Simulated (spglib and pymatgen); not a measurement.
Sn₇Os₃ in Im-3m

```cif
data_Os12Sn28
_chemical_formula_sum 'Sn28 Os12'
_space_group_name_H-M_alt 'Im-3m'
_space_group_IT_number 229
_space_group_name_Hall '-I 4 2 3'
_cell_length_a 9.43818
_cell_length_b 9.43818
_cell_length_c 9.43818
_cell_angle_alpha 90.000
_cell_angle_beta 90.000
_cell_angle_gamma 90.000
loop_
_atom_site_label
_atom_site_type_symbol
_atom_site_symmetry_multiplicity
_atom_site_Wyckoff_symbol
_atom_site_fract_x
_atom_site_fract_y
_atom_site_fract_z
_atom_site_occupancy
Sn1 Sn 12 d 0.00000 0.25000 0.50000 1
Sn2 Sn 16 f 0.16052 0.16052 0.16052 1
Os1 Os 12 e 0.00000 0.00000 0.34375 1
```

**Question.** How many optical modes are there at Γ, of which symmetry, and which show in IR and Raman spectra?

**Answer.** Point group m-3m, 20 atoms in the primitive cell, 60 modes. Γ = 2A1g + A2g + 3Eg + 3T1g + 4T2g + A2u + Eu + 6T1u + 3T2u. Acoustic: T1u. IR active: 5T1u. Raman active: 2A1g + 3Eg + 4T2g. Silent: A2g + 3T1g + A2u + Eu + 3T2u. (Labels as in phonopy's character tables, standard setting.)

Structure: Materials Project mp-2729, relaxed with DFT. Analysis: spglib and pymatgen, 0.01 Å.
